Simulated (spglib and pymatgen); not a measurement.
```
CELL_PARAMETERS angstrom
      3.10014     0.00000     0.00000
      0.00000     1.56767     8.79050
      0.00000    -1.56767     8.79050
ATOMIC_POSITIONS crystal
  Ta 0.50000 0.68440 0.68440
  B  0.50000 0.52880 0.52880
  B  0.00000 0.47170 0.47170
  Mo 0.00000 0.31650 0.31650
  Mo 0.50000 0.92790 0.92790
  Mo 0.00000 0.06900 0.06900
  C  0.50000 0.80970 0.80970
  C  0.00000 0.19210 0.19210
```

Problem. Convert this structure to an XYZ file.

Solution. 
```xyz
8
Lattice="3.1001 0.0000 0.0000 0.0000 1.5677 8.7905 0.0000 -1.5677 8.7905" Properties=species:S:1:pos:R:3 pbc="T T T"
Ta     1.5501     0.0000    12.0324
B      1.5501     0.0000     9.2968
B      0.0000     0.0000     8.2930
Mo     0.0000     0.0000     5.5644
Mo     1.5501     0.0000    16.3134
Mo     0.0000     0.0000     1.2131
C      1.5501     0.0000    14.2353
C      0.0000     0.0000     3.3773
```

Structure: Materials Project mp-1217964, relaxed with DFT. Worked out with spglib and pymatgen to 0.01 Å.
